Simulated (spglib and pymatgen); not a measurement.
Total pair distribution g(r) of the ideal crystal, all pairs weighted alike, broadened by a Gaussian of σ = 0.08 Å:

```
r (Å) | g(r)
      1.9 |  0.00
      2.0 |  0.02
      2.1 | ## 0.29
      2.2 | ########## 1.25
      2.3 | ##################### 2.61
      2.4 | ################# 2.10
      2.5 | ####### 0.83
      2.6 | ## 0.23
      2.7 | # 0.18
      2.8 | ###### 0.73
      2.9 | ########### 1.34
      3.0 | ############################# 3.54
      3.1 | ############################## 3.70
      3.2 | ########## 1.29
      3.3 | ##### 0.61
      3.4 | ## 0.29
      3.5 | ## 0.29
      3.6 | ## 0.28
      3.7 | #### 0.49
      3.8 | ### 0.42
      3.9 | ######### 1.16
      4.0 | ################### 2.30
      4.1 | ############ 1.53
      4.2 | ###### 0.74
      4.3 | ## 0.25
      4.4 | # 0.06
      4.5 | #### 0.49
      4.6 | ############# 1.65
      4.7 | ############# 1.64
      4.8 | ##### 0.60
      4.9 | ### 0.32
      5.0 | ####### 0.88
      5.1 | ########## 1.29
      5.2 | ######### 1.09
      5.3 | ######## 1.01
      5.4 | ######## 1.04
      5.5 | ###### 0.68
      5.6 | ############ 1.51
      5.7 | ################## 2.19
      5.8 | ########## 1.24
      5.9 | ### 0.42
      6.0 | ### 0.31
```

Question: Pick the candidate that matches the pair distribution.
A. Lu4Ge6Ru7, Im-3m (No. 229), a = b = c = 8.2298 Å, α = β = γ = 90.00°
B. Lu5Ge3C, P6₃/mcm (No. 193), a = b = 8.2358 Å, c = 6.2773 Å, α = β = 90.00°, γ = 120.00°
C. LuCoGe2, Cmcm (No. 63), a = 4.0179 Å, b = 16.5677 Å, c = 4.0421 Å, α = β = γ = 90.00°
D. Lu6Co2Sn, Immm (No. 71), a = 9.1600 Å, b = 9.3666 Å, c = 9.6040 Å, α = β = γ = 90.00°

Answer: C, LuCoGe2, Cmcm (No. 63), a = 4.0179 Å, b = 16.5677 Å, c = 4.0421 Å, α = β = γ = 90.00°

Other candidates: Lu4Ge6Ru7, DFT-relaxed, Materials Project mp-505680; Lu5Ge3C, DFT-relaxed, Materials Project mp-1105603; Lu6Co2Sn, DFT-relaxed, Materials Project mp-1210568.

Coordinates from mp-973938 of the Materials Project (computed, not measured). Analysis: spglib and pymatgen, 0.01 Å.
